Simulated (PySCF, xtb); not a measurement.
C4H7FO, SMILES OCC1(F)CC1. The values are those of a single conformer.

Harmonic wavenumbers (cm⁻¹) from GFN2-xTB in xtb at its own minimum, in rising order: 61, 200, 300, 323, 396, 406, 542, 745, 790, 897, 905, 933, 1009, 1043, 1067, 1072, 1090, 1139, 1150, 1234, 1301, 1337, 1379, 1415, 1455, 1477, 2876, 3000, 3099, 3102, 3108, 3125, 3534.

Problem. What does PBE-D3(BJ)/def2-SVP (PySCF) give at its own minimum? (The exact figures need the calculation; the answer reports its results.)

Solution. 100, 199, 311, 324, 411, 421, 537, 725, 743, 848, 879, 908, 964, 1005, 1018, 1032, 1074, 1130, 1166, 1258, 1308, 1334, 1366, 1387, 1419, 1456, 2894, 3027, 3064, 3069, 3160, 3171, 3687. Paired by order, the mean absolute difference is 29 cm⁻¹ and the zero-point energies are 65.1 and 64.9 kcal/mol.
